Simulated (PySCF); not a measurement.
Gas-phase reaction: 2 SiF(OH)₃ + SiF₄ ⇌ 3 SiF₂(OH)₂

Energies from PySCF, thermal terms from the rigid-rotor harmonic-oscillator model, ideal gas at 1 bar. † marks an energy on the PBE0/def2-TZVP geometry and frequencies; other levels use their own. MP2 freezes the core. 6-31G* has spherical d functions here. All species are closed-shell singlets. B3LYP is the form with VWN-RPA correlation. No R ln 2 is added for the mirror-image form of SiF(OH)₃, SiF₂(OH)₂. SiF(OH)₃, SiF₂(OH)₂: computed as isolated molecules; such fragments, hydroxides, amides, oligomers or adducts are transient or little studied in the gas. MP2 isn't extrapolated to the basis-set limit; its ΔH°(298 K) is -12.8 kJ in def2-SVP and -9.8 kJ in def2-TZVPP. The harmonic model lacks anharmonicity and excited electronic states, which grow with temperature; levels with a mode under 35 cm⁻¹ are left out. Internal rotation in SiF(OH)₃, SiF₂(OH)₂ is treated as a harmonic vibration of one conformer, which makes the entropy rough. Warning, point group unlike the PBE0 one: SiF(OH)₃ (PBE/def2-SVP).

| level | ΔE electronic, kJ | ΔH°(298 K), kJ | ΔS°(298 K), J/K | ΔG°(1600 K), kJ |
|---|---|---|---|---|
| B3LYP/def2-TZVP† | -12 | -13 | 37 | -73 |
| HF/6-31G* | -14 | -15 | 35 | -71 |
| HF/def2-TZVP† | -13 | -14 | 37 | -74 |
| MP2/def2-SVP† | -13 | -13 | 37 | -73 |
| PBE/def2-SVP | -14 | -14 | 14 | -37 |
| PBE/def2-TZVP† | -12 | -12 | 37 | -72 |
| PBE0/def2-QZVP† | -12 | -13 | 37 | -73 |
| PBE0/def2-SVP† | -15 | -15 | 37 | -75 |
| PBE0/def2-TZVP | -12 | -13 | 37 | -73 |
| LDA/def2-TZVP† | -13 | -13 | 37 | -73 |
| ωB97M-V/def2-TZVP† | -12 | -12 | 37 | -72 |
ΔH° is lowest at PBE0/def2-SVP† and highest at PBE/def2-TZVP†. No reference value is set beside these.
